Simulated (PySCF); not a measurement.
Gas-phase reaction: 3 AlCl₂ + ClF → AlClF + 2 AlCl₃

Method: PySCF energies (xtb for GFN2) plus ideal-gas RRHO corrections (1 bar). 'Table' is the NASA 1993 thermochemical table (part measured, part estimated). After a fit of one offset per element over all species, the range-separated, M06-2X, PBE0/def2-QZVP and CCSD(T)/def2-TZVPP enthalpies, where run, lie to one side of the table for AlCl₂ (+44 kJ/mol), AlClF (+54 kJ/mol): a fault of the table's entry, another state or a shared error of the levels is possible; this was not checked at source. † marks an energy on the PBE0/def2-TZVP geometry and frequencies; other levels use their own. CCSD(T) freezes the core. 6-31G* has spherical d functions here. Open shells (unrestricted): AlCl₂ (multiplicity 2), AlClF (multiplicity 2); the rest are closed-shell singlets. GFN2 has no spin-polarisation term. B3LYP is the form with VWN-RPA correlation. For this reaction the table lies outside the span of B3LYP, CCSD(T), M06-2X, MP2, PBE0, r2SCAN, ωB97M-V, ωB97X-V in their largest bases here; which side is off was not settled. CCSD(T) isn't extrapolated to the basis-set limit. The table's entry may be an old estimate for AlCl₂, ClF, AlClF, AlCl₃ (not checked at source).

```csv
level,"ΔH°(298 K), kJ"
table,-767.4
B3LYP/6-31G*,-820.6
BLYP/def2-TZVP†,[?]
CCSD(T)/def2-SVP†,-879.2
CCSD(T)/def2-TZVPP†,-872.9
GFN2-xTB,[?]
HF/def2-TZVP†,-821.1
PBE0/def2-QZVP†,[?]
PBE0/def2-TZVP,[?]
LDA/def2-TZVP†,-842.1
ωB97X-V/def2-TZVP†,-874.2
```

Q: What belongs in the gaps?

A: 
- BLYP/def2-TZVP†, ΔH°(298 K), kJ: -796.0
- GFN2-xTB, ΔH°(298 K), kJ: -835.6
- PBE0/def2-QZVP†, ΔH°(298 K), kJ: -830.8
- PBE0/def2-TZVP, ΔH°(298 K), kJ: -830.6
